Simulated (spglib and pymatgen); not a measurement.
Simulated powder pattern, Cu Kα1, λ = 1.54056 Å (kinematic, ideal powder, no thermal factors, no anomalous dispersion; the 14 strongest lines at most, above 1 %, up to 2θ = 90°):

| 2θ (°) | I/Imax (%) |
|---|---|
| 21.41 | 37 |
| 21.52 | 17 |
| 30.35 | 49 |
| 30.45 | 100 |
| 30.58 | 49 |
| 30.63 | 99 |
| 43.62 | 52 |
| 43.86 | 27 |
| 53.99 | 18 |
| 54.11 | 19 |
| 54.16 | 22 |
| 54.27 | 21 |
| 54.50 | 23 |
| 63.37 | 15 |

Which structure gives this pattern?
(A) Sr4Zn(IrO4)3, P-1 (No. 2), a = 5.6431 Å, b = 5.6740 Å, c = 7.9644 Å, α = 89.57°, β = 89.91°, γ = 89.95°
(B) Sr2CeIrO6, P2₁/c (No. 14), a = 5.8429 Å, b = 5.8845 Å, c = 10.0710 Å, α = γ = 90.00°, β = 124.99°
(C) Sr3CdIrO6, R-3c, hexagonal axes (No. 167), a = b = 9.7107 Å, c = 11.8784 Å, α = β = 90.00°, γ = 120.00°

B, Sr2CeIrO6, P2₁/c (No. 14), a = 5.8429 Å, b = 5.8845 Å, c = 10.0710 Å, α = γ = 90.00°, β = 124.99°

Other candidates: Sr4Zn(IrO4)3, DFT-relaxed, Materials Project mp-1218538; Sr3CdIrO6, DFT-relaxed, Materials Project mp-15269.

Coordinates from mp-6603 of the Materials Project (computed, not measured). Analysis: spglib and pymatgen, 0.01 Å.
